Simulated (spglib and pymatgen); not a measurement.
# Cs2WBr6: a form to analyse

```cif
data_Br24Cs8W4
_chemical_formula_sum 'Cs8 W4 Br24'
_space_group_name_H-M_alt 'Fm-3m'
_space_group_IT_number 225
_space_group_name_Hall '-F 4 2 3'
_cell_length_a 10.85032
_cell_length_b 10.85032
_cell_length_c 10.85032
_cell_angle_alpha 90.000
_cell_angle_beta 90.000
_cell_angle_gamma 90.000
loop_
_atom_site_label
_atom_site_type_symbol
_atom_site_symmetry_multiplicity
_atom_site_Wyckoff_symbol
_atom_site_fract_x
_atom_site_fract_y
_atom_site_fract_z
_atom_site_occupancy
Cs1 Cs 8 c 0.25000 0.25000 0.25000 1
W1 W 4 a 0.00000 0.00000 0.00000 1
Br1 Br 24 e 0.00000 0.00000 0.23478 1
```

With the formal charges Cs +1, W +4, Br -1, give the electrostatic site potentials and the Ewald energy per formula unit.

Ewald energy -90.40 eV per Cs2WBr6 (-8723 kJ/mol). Potentials: Cs (8c) -7.13 V, W (4a) -27.34 V, Br (24e) 9.53 V (zero of potential: the cell average). This is the point-charge term alone, without repulsion, polarisation or covalency.

Structure: Materials Project mp-541753, relaxed with DFT. Analysis: spglib and pymatgen, 0.01 Å.
